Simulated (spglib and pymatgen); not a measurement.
## Tb₃Mg: one structure

A powder of Tb3Mg is tetragonal.

Simulated powder pattern, Mo Kα, λ = 0.71073 Å (kinematic, ideal powder, no thermal factors, no anomalous dispersion; the 18 strongest lines at most, above 1 %, up to 2θ = 45°):

```json
[
 {"2θ (°)": "4.44", "I/Imax (%)": "13"},
 {"2θ (°)": "11.27", "I/Imax (%)": "6.4"},
 {"2θ (°)": "12.12", "I/Imax (%)": "17"},
 {"2θ (°)": "14.38", "I/Imax (%)": "100"},
 {"2θ (°)": "15.97", "I/Imax (%)": "39"},
 {"2θ (°)": "17.84", "I/Imax (%)": "13"},
 {"2θ (°)": "20.87", "I/Imax (%)": "8.1"},
 {"2θ (°)": "22.66", "I/Imax (%)": "15"},
 {"2θ (°)": "24.03", "I/Imax (%)": "23"},
 {"2θ (°)": "25.10", "I/Imax (%)": "7.6"},
 {"2θ (°)": "26.94", "I/Imax (%)": "36"},
 {"2θ (°)": "28.99", "I/Imax (%)": "13"},
 {"2θ (°)": "29.25", "I/Imax (%)": "11"},
 {"2θ (°)": "35.48", "I/Imax (%)": "7.6"},
 {"2θ (°)": "36.19", "I/Imax (%)": "7.3"},
 {"2θ (°)": "37.31", "I/Imax (%)": "10"},
 {"2θ (°)": "40.63", "I/Imax (%)": "8.9"},
 {"2θ (°)": "42.51", "I/Imax (%)": "8.3"}
]
```

Problem. Assign Miller indices and find the cell.

Solution. Centring P, a = 3.618 Å, b = 3.618 Å, c = 9.167 Å, α = 90.00°, β = 90.00°, γ = 90.00°. Lines: 4.44° (001), 11.27° (100), 12.12° (101), 14.38° (102), 15.97° (110), 17.84° (004), 20.87° (113), 22.66° (200), 24.03° (114), 25.10° (105), 26.94° (212), 28.99° (204), 29.25° (106), 35.48° (302), 36.19° (310), 37.31° (216), 40.63° (314), 42.51° (322). The structure behind the pattern has space group P4/mmm (No. 123); the lines alone need not fix it.

Structure: Materials Project mp-1217629, relaxed with DFT. (spglib and pymatgen; tolerance 0.01 Å.)
